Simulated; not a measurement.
Worked example: self-consistent single point of LuPd (P1, 2 atoms in the cell) in the unnamed code

Method of the run: LDA (PW92), default PAW files made with PBE (plane waves; the unnamed code).

This input was run:

Input for the unnamed code:
```yaml
crystal:
  lattice:
    - [3.409630, 0.000000, 0.000000]
    - [0.000000, 3.409630, 0.000000]
    - [0.000000, 0.000000, 3.409630]
  atoms:
    - { symbol: Lu, position: [0.003342, 0.005942, 0.000505] }
    - { symbol: Pd, position: [0.496658, 0.494058, 0.499495] }
basis:
  ecutwfc: 420.0
kpoints:
  mp_grid:
    grid: [7, 7, 7]
hamiltonian:
  xc: lda
  pseudopotentials:
    kind: paw
scf:
  occupations:
    method: gaussian
    width: 0.136
output:
  forces: true
  eigenvalues: true
  stress: true
```

Output (repeated stretches shortened):

```
WARN dft: RAYON_NUM_THREADS=1 ignored (pool sized by the plan → 1); use --threads N
Pseudopotentials: kind: paw
Pseudopotential: Lu, paw, valence charge 25
Pseudopotential: Pd, paw, valence charge 18
Crystal: 2 atoms, lattice volume = 39.639 Å³
Basis set: ecut = 420 eV, 751 PW (Γ)
Bands: 26, of which v1, the nominal top of the filled ones, is band 22 counted from 1 (21 counted from 0)
Symmetry: 1 space group operations
Space group: P1 (ITA 1), of the structure as read, at distance tolerance 3.4e-5 Å
k-points: 172 of 343 (time reversal used)
PAW frozen core: Lu, regenerated for the run's functional, and the local potential with it
PAW frozen core: Pd, regenerated for the run's functional, and the local potential with it
Initial density: superposition of atomic densities (neutral atoms: chi_scale 0, normalization atom), corrected by the library's trained network
Initial wavefunctions: pseudopotential atomic-orbital guess
Eigensolver: davidson
Functional: x = slater, c = lda
SCF iter   1: F=—  HF=-21339.393123 eV  |F-HF|=—  |Δ(HF+E_count)|=         —  Δρ=1.21e-2  dr2=7.37e-2  ethr=1.77e-3  ⟨swp⟩=5.7  Hψ=21271  notcnv=0
all-band conjugate gradients solve this SCF's bands
preconditioner: auto → Kerker (q_TF=auto, 2.766 Å⁻¹)
SCF iter   2: F=—  HF=-21339.380543 eV  |F-HF|=—  |Δ(HF+E_count)|=   1.26e-2  Δρ=5.10e-3  dr2=1.28e-2  ethr=1.71e-4  ⟨swp⟩=2.1  Hψ=9664  notcnv=0
SCF iter   3: F=—  HF=-21339.379054 eV  |F-HF|=—  |Δ(HF+E_count)|=   1.49e-3  Δρ=2.61e-3  dr2=3.49e-3  ethr=2.98e-5  ⟨swp⟩=3.0  Hψ=9718  notcnv=0  defer=9
SCF iter   4: F=—  HF=-21339.377575 eV  |F-HF|=—  |Δ(HF+E_count)|=   1.48e-3  Δρ=1.26e-3  dr2=7.62e-4  ethr=8.12e-6  ⟨swp⟩=2.9  Hψ=9644  notcnv=0  defer=4
SCF iter   5: F=—  HF=-21339.377348 eV  |F-HF|=—  |Δ(HF+E_count)|=   2.28e-4  Δρ=2.70e-4  dr2=3.95e-5  ethr=1.77e-6  ⟨swp⟩=2.4  Hψ=9147  notcnv=0
SCF iter   6: F=—  HF=-21339.377332 eV  |F-HF|=—  |Δ(HF+E_count)|=   1.55e-5  Δρ=1.06e-4  dr2=4.77e-6  ethr=9.20e-8  ⟨swp⟩=2.0  Hψ=7798  notcnv=0
SCF iter   7: F=—  HF=-21339.377330 eV  |F-HF|=—  |Δ(HF+E_count)|=   1.61e-6  Δρ=1.27e-5  dr2=3.87e-8  ethr=2.33e-10  ⟨swp⟩=9.5  Hψ=34112  notcnv=0
SCF iter   8: F=-21339.377330 eV  HF=-21339.377330 eV  |F-HF|=3.26e-8  |Δ(HF+E_count)|=   2.68e-9  Δρ=5.26e-6  dr2=4.99e-9  ethr=8.99e-11  ⟨swp⟩=5.9  Hψ=20927  notcnv=0
SCF 1 converged in 8 iterations: F = -21339.377330 eV  dr2 = 4.99e-9
SCF converged after 8 iterations
Free energy (F): -21339.377330 eV
Harris-Foulkes:  -21339.377330 eV  (|F-HF|=3.26e-8)
Internal energy: -21339.355697 eV  (E = F + TS)
E sigma→0 (E₀):  -21339.366514 eV
Entropy (-TS):   -0.021634 eV (-10.817 meV/atom)
Fermi energy:    17.525970 eV
--- Per-component energies (eV) ---
  E_band       = -96.625756
  E_kinetic    = 935.112950
  E_local      = -8084.613659  (includes V_loc(G=0)·N_el)
  E_nonlocal   = 809.766653
  E_hartree    = 3351.291297
  E_xc         = -385.139377
  E_vxc        = -470.602530  (∫ρ·V_xc dr)
  E_paw        = -10759.753596  (= ΣΔE_a)
  E_vpaw       = 11.124952  (= ΣTr[D̂ρ^β])
  E_aug_tail   = 0.000221  (compensation charges beyond the density's cutoff)
  E_ewald      = -7209.019555
  E_core_change = 2.999369  (= ΣΔE_core)
  E_smearing   = -0.021634  (= −TS)
  E_closure    = 0.000000  (closes the sum)
  Σ components = -21339.377330   (vs F -21339.377330, Δ=0.00e0)
--- Forces (eV/Å), atoms counted from 1 ---
  atom   1  Lu    -0.05687289    -0.10089128    -0.00860269
  atom   2  Pd     0.05687500     0.10089486     0.00860312
  max |Σ_I F_I| component: 3.58e-6 eV/Å
--- Stress (GPa, compression-positive) ---
       -5.359964       0.034301       0.002937
        0.034302      -5.377994       0.005197
        0.002937       0.005198      -5.351776
  P = ⅓ Tr σ = -5.3632 GPa (-53.632 kbar)
  The stress holds the Pulay correction. Without it, at fixed plane waves, as pw.x and ABINIT print it: P = -5.4069 GPa
--- Band table (eV; the first three rows and the last of 172) ---
  k-point 0: bands = ["-66.9394", "-38.5275", "-32.7168", "-32.7167", "-32.7160", "-9.0985", "-9.0982", "-9.0981", "10.5376", "12.6649", "12.6658", "12.6659", "12.6770", "12.6774", "12.6775", "12.7046", "13.1517", "13.1551", "14.8297", "14.8337", [...]
  k-point 1: bands = ["-66.9393", "-38.5255", "-32.7198", "-32.7165", "-32.7156", "-9.1620", "-9.0946", "-9.0943", "10.9141", "12.6137", "12.6607", "12.6623", "12.6626", "12.6798", "12.6800", "12.6906", "13.3234", "13.3496", "14.8049", "14.8085", [...]
  k-point 2: bands = ["-66.9390", "-38.5209", "-32.7266", "-32.7158", "-32.7149", "-9.3025", "-9.0859", "-9.0855", "11.9455", "12.5486", "12.6385", "12.6428", "12.6434", "12.6604", "12.6965", "12.6967", "13.6868", "13.7816", "14.7571", "14.7588", [...]
  k-point 171: bands = ["-66.9384", "-38.5124", "-32.7321", "-32.7184", "-32.7178", "-9.3935", "-9.1310", "-9.1296", "12.5651", "12.6074", "12.6257", "12.6436", "12.6493", "12.6957", "12.7067", "13.4159", "13.9705", "14.1015", "14.4799", "14.7375", [...]
```

The run converged in 8 iterations.

The starting cell comes from a database of computed structures (which also holds hypothetical and non-ambient phases and stackings), without a prior relaxation at this level. Its atoms were displaced at random from the sites of space group no. 221. Spin-orbit coupling is off. Spin polarisation is off. With a pressure of about -5 GPa the cell is away from its equilibrium volume at this level. The unnamed code's pressure includes its estimate of the finite-basis (Pulay) stress.
